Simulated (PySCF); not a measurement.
Gas-phase reaction: TiCl2(OH)2 + 2 H2 + O2 ⇌ Ti(OH)4 + 2 HCl

Method: PySCF energies (xtb for GFN2) plus ideal-gas RRHO corrections (1 bar). † marks an energy on the PBE0/def2-TZVP geometry and frequencies; other levels use their own. MP2 freezes the core. 6-31G* has spherical d functions here. Open shells (unrestricted): O2 (multiplicity 3); the rest are closed-shell singlets. GFN2 has no spin-polarisation term. TiCl2(OH)2, Ti(OH)4: computed as isolated molecules; such fragments, hydroxides, amides, oligomers or adducts are transient or little studied in the gas. MP2 isn't extrapolated to the basis-set limit; its ΔH°(298 K) is -392.9 kJ in def2-SVP and -430.6 kJ in def2-TZVPP. The harmonic model lacks anharmonicity and excited electronic states, which grow with temperature; levels with a mode under 35 cm⁻¹ are left out. Soft modes under 120 cm⁻¹ make the harmonic entropy rough for TiCl2(OH)2. Warning, point group unlike the PBE0 one: TiCl2(OH)2 (GFN2-xTB).

ΔH° and ΔS° at 298 K: BLYP/def2-TZVP† -357 kJ, -107 J/K; GFN2-xTB -555 kJ, -71 J/K; HF/6-31G* -336 kJ, -95 J/K; HF/def2-TZVP† -357 kJ, -107 J/K; MP2/def2-TZVPP† -431 kJ, -107 J/K.

With the heat capacities included, give log10 K (1 bar) at 800, 1200, 1400, 1600, 2500 K from BLYP/def2-TZVP†, GFN2-xTB, HF/6-31G*, HF/def2-TZVP†, MP2/def2-TZVPP†.


| T (K) | BLYP/def2-TZVP† | GFN2-xTB | HF/6-31G* | HF/def2-TZVP† | MP2/def2-TZVPP† |
|---|---|---|---|---|---|
| 800 | 17.6 | 32.5 | 16.9 | 17.6 | 22.4 |
| 1200 | 9.8 | 20.5 | 9.6 | 9.8 | 13.0 |
| 1400 | 7.6 | 17.0 | 7.5 | 7.6 | 10.3 |
| 1600 | 5.9 | 14.5 | 5.9 | 5.9 | 8.3 |
| 2500 | 1.8 | 8.1 | 2.0 | 1.8 | 3.3 |
